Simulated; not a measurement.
Band structure of a (001) slab of InSb (cut from a parent of space group no. 216; 4 atoms in the cell).

```
InSb
1.0
    4.79124     0.00000     0.00000
   -4.79124     4.79124     0.00000
    0.00000     0.00000    20.97490
In Sb
2 2
Direct
  0.00000   0.00000   0.61859
  0.00000   0.50000   0.46047
  0.50000   0.50000   0.53953
  0.50000   0.00000   0.38141
```

Computed with PBE, PAW files (plane waves).

Settings: basis.ecutwfc = 420 eV; kpoints.mp_grid.grid = 9 9 1; hamiltonian.xc = pbe; hamiltonian.pseudopotentials = {kind: paw} (the program's default PAW files); scf.occupations.method = cold; scf.occupations.width = 0.05 eV; kpoints.band_path.path = [[0.5, 0.0, 0.0], [0.0, 0.0, 0.0], [0.0, 0.5, 0.0], [0.5, 0.0, 0.0]]; kpoints.band_path.npoints = 10.

The starting cell comes from a database of computed structures (which also holds hypothetical and non-ambient phases and stackings), without a prior relaxation at this level. The slab is cut from that crystal, and its faces are unrelaxed. Its lattice was rescaled in the plane by a random factor within 2.5 % of one. Spin-orbit coupling is off. The two faces of this cut differ, and no dipole correction was used.

Levels in eV from the Fermi level, bands 25 to 32:
```json
[
 {"point": "M", "25": "-2.08", "26": "-1.96", "27": "-0.89", "28": "-0.81", "29": "-0.06", "30": "0.70", "31": "2.38", "32": "2.76"},
 {"point": "Γ", "25": "-1.47", "26": "-1.40", "27": "-0.39", "28": "0.38", "29": "0.51", "30": "1.48", "31": "1.72", "32": "2.22"},
 {"point": "X", "25": "-1.49", "26": "-1.40", "27": "-0.94", "28": "-0.06", "29": "0.71", "30": "1.12", "31": "2.80", "32": "3.54"}
]
```

Bands cross the Fermi level along this path, so the cell is metallic at this level.

Keys are those of the program.
